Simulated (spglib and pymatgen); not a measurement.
Lu(PO3)3 structure problem

```yaml
crystal:
  lattice:
    - [6.96711, -3.33467, 0.00000]
    - [6.96711, 3.33467, 0.00000]
    - [-5.98891, 0.00000, 7.87516]
  atoms:
    - { symbol: Lu, position: [0.39280, 0.86300, 0.35530] }
    - { symbol: Lu, position: [0.86300, 0.39280, 0.85530] }
    - { symbol: P, position: [0.44540, 0.29560, 0.08350] }
    - { symbol: P, position: [0.29560, 0.44540, 0.58350] }
    - { symbol: P, position: [0.89130, 0.06770, 0.02300] }
    - { symbol: P, position: [0.06770, 0.89130, 0.52300] }
    - { symbol: P, position: [0.88160, 0.67400, 0.68940] }
    - { symbol: P, position: [0.67400, 0.88160, 0.18940] }
    - { symbol: O, position: [0.04110, 0.00730, 0.18340] }
    - { symbol: O, position: [0.00730, 0.04110, 0.68340] }
    - { symbol: O, position: [0.62840, 0.13980, 0.98290] }
    - { symbol: O, position: [0.13980, 0.62840, 0.48290] }
    - { symbol: O, position: [0.12480, 0.49200, 0.65470] }
    - { symbol: O, position: [0.49200, 0.12480, 0.15470] }
    - { symbol: O, position: [0.83520, 0.96220, 0.37240] }
    - { symbol: O, position: [0.96220, 0.83520, 0.87240] }
    - { symbol: O, position: [0.21090, 0.35230, 0.95570] }
    - { symbol: O, position: [0.35230, 0.21090, 0.45570] }
    - { symbol: O, position: [0.89370, 0.24550, 0.00580] }
    - { symbol: O, position: [0.24550, 0.89370, 0.50580] }
    - { symbol: O, position: [0.48940, 0.49160, 0.22860] }
    - { symbol: O, position: [0.49160, 0.48940, 0.72860] }
    - { symbol: O, position: [0.71730, 0.80550, 0.56480] }
    - { symbol: O, position: [0.80550, 0.71730, 0.06480] }
    - { symbol: O, position: [0.80390, 0.54850, 0.69840] }
    - { symbol: O, position: [0.54850, 0.80390, 0.19840] }
```

Task: Give it as an XYZ file.

Result: 
```xyz
26
Lattice="6.9671 -3.3347 0.0000 6.9671 3.3347 0.0000 -5.9889 0.0000 7.8752" Properties=species:S:1:pos:R:3 pbc="T T T"
Lu     6.6214     1.5680     2.7980
Lu     3.6270    -1.5680     6.7356
P      4.6626    -0.4995     0.6576
P      1.6681     0.4995     4.5952
P      6.5437    -2.7464     0.1811
P      3.5493     2.7464     4.1187
P      6.7093    -0.6923     5.4291
P      9.7037     0.6923     1.4916
O     -0.7612    -0.1127     1.4443
O     -3.7556     0.1127     5.3819
O     -0.5344    -1.6293     7.7405
O      2.4601     1.6293     3.8029
O      0.3764     1.2245     5.1559
O      3.3708    -1.2245     1.2183
O     10.2924     0.4235     2.9327
O      7.2979    -0.4235     6.8703
O     -1.7997     0.4715     7.5263
O      1.1947    -0.4715     3.5887
O      7.9022    -2.1615     0.0457
O      4.9077     2.1615     3.9833
O      5.4657     0.0073     1.8003
O      2.4712    -0.0073     5.7378
O      7.2270     0.2941     4.4479
O     10.2214    -0.2941     0.5103
O      5.2397    -0.8517     5.5000
O      8.2341     0.8517     1.5624
```

Coordinates from mp-557100 of the Materials Project (computed, not measured). By spglib and pymatgen, symprec 0.01 Å.
